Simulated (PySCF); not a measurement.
The multiplicity is imposed and other spin states were not computed.

Cartesian coordinates (Å):
```xyz
11

Cd    -0.0741    -0.0700    -0.2247
O      1.6907    -0.0228    -1.0897
C      2.7590     0.7218    -0.5737
H      2.5562     1.8117    -0.5029
H      3.6245     0.6046    -1.2534
H      3.0962     0.3857     0.4298
O     -1.9493    -0.1533     0.3594
C     -2.3255    -0.6821     1.6007
H     -2.0385    -1.7457     1.7433
H     -3.4288    -0.6394     1.6764
H     -1.9260    -0.1160     2.4687
```
Charge 0, spin multiplicity 1.

**Question.** What HOMO, dipole moment and LUMO does TPSSh-D3(BJ)/def2-TZVP // r2SCAN-D4/def2-SVP run with PySCF give?

**Answer.** 
```json
{
 "HOMO": "-6.35 eV",
 "dipole_moment": "1.64 D",
 "LUMO": "-1.84 eV"
}
```
